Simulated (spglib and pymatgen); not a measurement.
Space group P-1 (No. 2); a = 5.179 Å, b = 5.563 Å, c = 11.707 Å, α = 98.16°, β = 102.74°, γ = 90.74°

```csv
atom,site,symmetry,x,y,z
Mg,2i,1,0.2248,0.4841,0.4203
Mg,2i,1,0.6167,0.3299,0.2301
Mg,2i,1,0.5370,0.8436,0.0967
Mg,2i,1,0.1118,0.8296,0.2328
Sb,2i,1,0.7144,0.0306,0.4270
Sb,2i,1,0.0566,0.3502,0.1062
O,2i,1,0.2752,0.0938,0.1664
O,2i,1,0.5749,0.3488,0.4038
O,2i,1,0.0169,0.5170,0.7367
O,2i,1,0.0638,0.2287,0.5025
O,2i,1,0.2197,0.0230,0.7281
O,2i,1,0.7081,0.1813,0.0672
O,2i,1,0.6397,0.1351,0.5958
O,2i,1,0.1222,0.3279,0.9420
O,2i,1,0.3725,0.5813,0.1658
```

Problem. Expand the sites to the full conventional cell.

Solution. 30 atoms, in fractional coordinates:

```tsv
atom	x	y	z
Mg	0.2248	0.4841	0.4203
Mg	0.7752	0.5159	0.5797
Mg	0.3833	0.6701	0.7699
Mg	0.6167	0.3299	0.2301
Mg	0.4630	0.1564	0.9033
Mg	0.5370	0.8436	0.0967
Mg	0.1118	0.8296	0.2328
Mg	0.8882	0.1704	0.7672
Sb	0.2856	0.9694	0.5730
Sb	0.7144	0.0306	0.4270
Sb	0.0566	0.3502	0.1062
Sb	0.9434	0.6498	0.8938
O	0.2752	0.0938	0.1664
O	0.7248	0.9062	0.8336
O	0.4251	0.6512	0.5962
O	0.5749	0.3488	0.4038
O	0.0169	0.5170	0.7367
O	0.9831	0.4830	0.2633
O	0.0638	0.2287	0.5025
O	0.9362	0.7713	0.4975
O	0.2197	0.0230	0.7281
O	0.7803	0.9770	0.2719
O	0.2919	0.8187	0.9328
O	0.7081	0.1813	0.0672
O	0.3603	0.8649	0.4042
O	0.6397	0.1351	0.5958
O	0.1222	0.3279	0.9420
O	0.8778	0.6721	0.0580
O	0.3725	0.5813	0.1658
O	0.6275	0.4187	0.8342
```

The structure is the DFT-relaxed one (GGA, GGA+U or r2SCAN) of Materials Project entry mp-676305. (spglib and pymatgen; tolerance 0.01 Å.)
